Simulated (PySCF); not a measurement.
Gas-phase reaction: 2 SnS + 4 H₂ → 2 SnH₄ + S₂

Computed with PySCF (xtb for GFN2) and rigid-rotor harmonic-oscillator thermochemistry at 1 bar. † marks an energy on the PBE0/def2-TZVP geometry and frequencies; other levels use their own. MP2 and CCSD(T) freeze the core. Open shells (unrestricted): S₂ (multiplicity 3); the rest are closed-shell singlets. GFN2 has no spin-polarisation term. B3LYP is the form with VWN-RPA correlation. Sn: scalar-relativistic def2 core potential, no spin-orbit coupling. MP2 isn't extrapolated to the basis-set limit. CCSD(T) isn't extrapolated to the basis-set limit. Warning, large T1 diagnostic: SnS (CCSD(T)/def2-TZVPP†).

```tsv
level	ΔH°(298 K), kJ
B3LYP/def2-TZVP†	…
CCSD(T)/def2-TZVPP†	…
GFN2-xTB	197
M06-2X/def2-TZVP†	…
MP2/def2-TZVPP†	241
PBE/def2-TZVP†	205
PBE0/def2-TZVP	…
r2SCAN/def2-TZVP†	173
LDA/def2-TZVP†	111
ωB97M-V/def2-TZVP†	163
```

### Question
What belongs in the gaps?

### Answer

- B3LYP/def2-TZVP†, ΔH°(298 K), kJ: 217
- CCSD(T)/def2-TZVPP†, ΔH°(298 K), kJ: 185
- M06-2X/def2-TZVP†, ΔH°(298 K), kJ: 216
- PBE0/def2-TZVP, ΔH°(298 K), kJ: 157
